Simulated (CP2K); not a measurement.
**CP2K run on Li2MgZrO4 (P1, 8 atoms in the cell): self-consistent single point**

Level of theory: CP2K with LDA (Pade form), GPW, DZVP-MOLOPT-SR-GTH basis, GTH-PADE potentials (GTH_POTENTIALS).

Input as run:

```
&GLOBAL
  PROJECT scf
  RUN_TYPE ENERGY_FORCE
  PRINT_LEVEL LOW
&END GLOBAL
&FORCE_EVAL
  METHOD Quickstep
  STRESS_TENSOR ANALYTICAL
  &DFT
    BASIS_SET_FILE_NAME BASIS_MOLOPT
    POTENTIAL_FILE_NAME GTH_POTENTIALS
    &QS
      METHOD GPW
      EPS_DEFAULT 1E-10
    &END QS
    &MGRID
      CUTOFF 1000
      REL_CUTOFF 40
      NGRIDS 5
    &END MGRID
    &SCF
      SCF_GUESS ATOMIC
      EPS_SCF 1E-7
      MAX_SCF 100
      ADDED_MOS 9
      &DIAGONALIZATION
        ALGORITHM STANDARD
      &END DIAGONALIZATION
      &MIXING
        METHOD BROYDEN_MIXING
        ALPHA 0.2
        NBUFFER 12
        BETA 1.5
      &END MIXING
      &SMEAR ON
        METHOD FERMI_DIRAC
        ELECTRONIC_TEMPERATURE [K] 580.23
      &END SMEAR
    &END SCF
    &KPOINTS
      SCHEME MONKHORST-PACK 4 4 5
      GAMMA_CENTERED T
    &END KPOINTS
    &XC
      &XC_FUNCTIONAL PADE
      &END XC_FUNCTIONAL
    &END XC
    &PRINT
      &MO
        EIGENVALUES T
        OCCUPATION_NUMBERS T
        NDIGITS 8
        FILENAME mo
        &EACH
          QS_SCF 0
        &END EACH
        ADD_LAST NUMERIC
      &END MO
      &MULLIKEN OFF
      &END MULLIKEN
    &END PRINT
  &END DFT
  &SUBSYS
    &CELL
      A 5.43390000 0.00000000 0.00000000
      B 2.09048300 5.01569100 0.00000000
      C -3.76219200 -2.50784500 3.01395100
      PERIODIC XYZ
    &END CELL
    &COORD
      SCALED
      Li       0.51006600     0.49633000     0.00460600
      Li       0.73798900     0.24347500     0.48965800
      Mg       0.25382900     0.74173700     0.49903000
      Zr      -0.00014200    -0.00221500     0.00690000
      O        0.76415300     0.77397200    -0.00031000
      O        0.22433800     0.22365900    -0.00971400
      O        0.01402500     0.52385200     0.49907500
      O        0.49574300     0.99919000     0.51075500
    &END COORD
    &KIND Li
      BASIS_SET DZVP-MOLOPT-SR-GTH-q3
      POTENTIAL GTH-PADE-q3
    &END KIND
    &KIND Mg
      BASIS_SET DZVP-MOLOPT-SR-GTH-q10
      POTENTIAL GTH-PADE-q10
    &END KIND
    &KIND Zr
      BASIS_SET DZVP-MOLOPT-SR-GTH-q12
      POTENTIAL GTH-PADE-q12
    &END KIND
    &KIND O
      BASIS_SET DZVP-MOLOPT-SR-GTH-q6
      POTENTIAL GTH-PADE-q6
    &END KIND
  &END SUBSYS
  &PRINT
    &FORCES ON
    &END FORCES
    &STRESS_TENSOR ON
    &END STRESS_TENSOR
  &END PRINT
&END FORCE_EVAL
```

Log, with long lists cut:

```
 GLOBAL| Method name                                                        CP2K
 GLOBAL| Project name                                                        scf
 GLOBAL| Run type                                                   ENERGY_FORCE

 TOTAL NUMBERS AND MAXIMUM NUMBERS

  Total number of            - Atomic kinds:                                   4
                             - Atoms:                                          8
                             - Shell sets:                                     8
                             - Shells:                                        41
                             - Primitive Cartesian functions:                 44
                             - Cartesian basis functions:                    108
                             - Spherical basis functions:                     99

  Maximum angular momentum of- Orbital basis functions:                        3
                             - Local part of the GTH pseudopotential:          6
                             - Non-local part of the GTH pseudopotential:      4

 SCF PARAMETERS         Density guess:                                    ATOMIC
                        max_scf:                                             100
                        max_diis:                                              4
                        eps_scf:                                        1.00E-07
                        eps_diis:                                       1.00E-01
                        eps_eigval:                                     1.00E-05
                        level_shift [a.u.]:                             0.000000
                        added MOs                                         9    0
                        Mixing method:                            BROYDEN_MIXING
                                                charge density mixing in g-space
                        Smear method:                                FERMI_DIRAC
                        Electronic temperature [K]:                        580.2
                        Electronic temperature [a.u.]:                  1.84E-03
                        Accuracy threshold:                             1.00E-10
                        No outer SCF

 Extrapolation method: initial_guess

 Number of electrons:                                                         52
 Number of occupied orbitals:                                                 26
 Number of molecular orbitals:                                                35

 Number of orbital functions:                                                 99
 Number of independent orbital functions:                                     99

 SCF WAVEFUNCTION OPTIMIZATION

  Step     Update method      Time    Convergence         Total energy    Change
     1 NoMix/Diag. 0.20E+00      -     1.86725165      -190.3354437329 -1.90E+02
     2 Broy./Diag. 0.20E+00      -     0.09107978      -184.4779738023  5.86E+00
     3 Broy./Diag. 0.20E+00      -     0.20576833      -187.6978487203 -3.22E+00
     4 Broy./Diag. 0.20E+00      -     0.03084330      -190.5457661182 -2.85E+00
     5 Broy./Diag. 0.20E+00      -     0.06223727      -189.3019009999  1.24E+00
     6 Broy./Diag. 0.20E+00      -     0.00431850      -189.6900490754 -3.88E-01
     7 Broy./Diag. 0.20E+00      -     0.00621081      -189.7054879669 -1.54E-02
   [... 15 lines left out ...]
    23 Broy./Diag. 0.20E+00      -     0.00000196      -189.6901669056 -6.96E-06
    24 Broy./Diag. 0.20E+00      -     0.00000156      -189.6901637467  3.16E-06
    25 Broy./Diag. 0.20E+00      -     0.00000028      -189.6901614340  2.31E-06
    26 Broy./Diag. 0.20E+00      -     0.00000019      -189.6901607365  6.97E-07
    27 Broy./Diag. 0.20E+00      -     0.00000008      -189.6901608819 -1.45E-07

  *** SCF run converged in    27 steps ***

  Electronic density on regular grids:        -51.9999999801        0.0000000199
  Core density on regular grids:               51.9999999973       -0.0000000027
  Total charge density on r-space grids:        0.0000000172
  Total charge density g-space grids:           0.0000000172

  Overlap energy of the core charge distribution:               0.00000000000957
  Self energy of the core charge distribution:               -396.89727304682924
  Core Hamiltonian energy:                                    107.23816499375259
  Hartree energy:                                             131.73774353021537
  Exchange-correlation energy:                                -31.76879635906582
  Electronic entropic energy:                                  -0.00000000000001
  Fermi energy:                                                 0.25474699793001

  Total energy:                                              -189.69016088191754
  Total energy (extrapolated to T->0):                       -189.69016088191754

 ENERGY| Total FORCE_EVAL ( QS ) energy [hartree]           -189.690162185422366

 FORCES| Atomic forces [hartree/bohr]
 FORCES|   Atom     x               y               z               |f|
 FORCES|      1  5.97681401E-05  2.10628598E-03  2.78206952E-04   2.12542042E-03
 FORCES|      2 -1.07384693E-03 -3.60124467E-03  1.27820833E-03   3.96937362E-03
 FORCES|      3 -2.52129569E-03  5.83443271E-03 -8.00182466E-04   6.40607750E-03
 FORCES|      4  1.48037386E-02  9.89183825E-03 -1.66111172E-03   1.78817906E-02
 FORCES|      5  9.76208971E-03  8.45667032E-04  1.10667519E-04   9.79927526E-03
 FORCES|      6 -6.08925282E-03 -2.26103867E-03  5.60279215E-03   8.57802865E-03
 FORCES|      7 -6.75377810E-03 -9.83597990E-03 -7.90753745E-04   1.19576465E-02
 FORCES|      8 -7.75184436E-03 -2.99010899E-03 -4.05649092E-03   9.24591593E-03
 FORCES| Sum     4.35578610E-04 -1.01482514E-05 -3.86639010E-05
 FORCES| Total atomic force                                       4.37408973E-04

 STRESS| Analytical stress tensor [bar]
 STRESS|                        x                   y                   z
 STRESS|      x       -8.76263844456E+04   1.26859858936E+04   9.10165964416E+03
 STRESS|      y        1.26859858936E+04  -9.36247355939E+04  -3.98577011765E+03
 STRESS|      z        9.10165964416E+03  -3.98577011765E+03  -1.04090086258E+05
 STRESS| 1/3 Trace                                            -9.51137354326E+04
```

The run converged in 27 iterations.

The starting cell comes from a database of computed structures (which also holds hypothetical and non-ambient phases and stackings), without a prior relaxation at this level. Its atoms were displaced at random from the sites of space group no. 119. Values carry the incompleteness of an atom-centred basis. With a pressure of about -10 GPa the cell is away from its equilibrium volume at this level.

Cost on one core of a shared machine: roughly 3 min.
